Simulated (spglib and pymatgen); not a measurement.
Total pair distribution g(r) of the ideal crystal, all pairs weighted alike, broadened by a Gaussian of σ = 0.08 Å:

```
r (Å) | g(r)
      2.3 |  0.00
      2.4 | # 0.10
      2.5 | ######## 0.85
      2.6 | ################ 1.59
      2.7 | ################ 1.63
      2.8 | ############################## 3.03
      2.9 | ############################## 3.00
      3.0 | #################### 2.05
      3.1 | ########################## 2.65
      3.2 | ########################## 2.66
      3.3 | ######### 0.94
      3.4 | # 0.08
      3.5 | # 0.06
      3.6 | ###### 0.56
      3.7 | ############## 1.41
      3.8 | ############ 1.17
      3.9 | #### 0.36
      4.0 |  0.05
      4.1 | ## 0.16
      4.2 | ##### 0.46
      4.3 | #### 0.38
      4.4 | ## 0.22
      4.5 | ########### 1.13
      4.6 | ####################### 2.34
      4.7 | ################ 1.65
      4.8 | ############# 1.28
      4.9 | ####### 0.69
      5.0 | ## 0.19
      5.1 | ##### 0.48
      5.2 | ########### 1.09
      5.3 | ################ 1.60
      5.4 | ########### 1.14
      5.5 | ######### 0.93
      5.6 | ########## 1.01
      5.7 | ############## 1.40
      5.8 | ################ 1.66
      5.9 | ################ 1.59
      6.0 | ############## 1.46
```

### Question
Which structure gives this pair distribution?
A) SmAl3Pd2, P6/mmm (No. 191), a = b = 5.4254 Å, c = 4.1929 Å, α = β = 90.00°, γ = 120.00°
B) LuAlPd, P-62m (No. 189), a = b = 7.2729 Å, c = 3.7004 Å, α = β = 90.00°, γ = 120.00°
C) GdAl3Pd2, P6/mmm (No. 191), a = b = 5.3979 Å, c = 4.1930 Å, α = β = 90.00°, γ = 120.00°
D) LuSnPd, P-62m (No. 189), a = b = 7.5070 Å, c = 3.8286 Å, α = β = 90.00°, γ = 120.00°

### Answer
B, LuAlPd, P-62m (No. 189), a = b = 7.2729 Å, c = 3.7004 Å, α = β = 90.00°, γ = 120.00°

Other candidates: SmAl3Pd2, DFT-relaxed, Materials Project mp-11539; LuSnPd, DFT-relaxed, Materials Project mp-1080768; GdAl3Pd2, DFT-relaxed, Materials Project mp-22505.

Coordinates from mp-973629 of the Materials Project (computed, not measured). (spglib and pymatgen; tolerance 0.01 Å.)
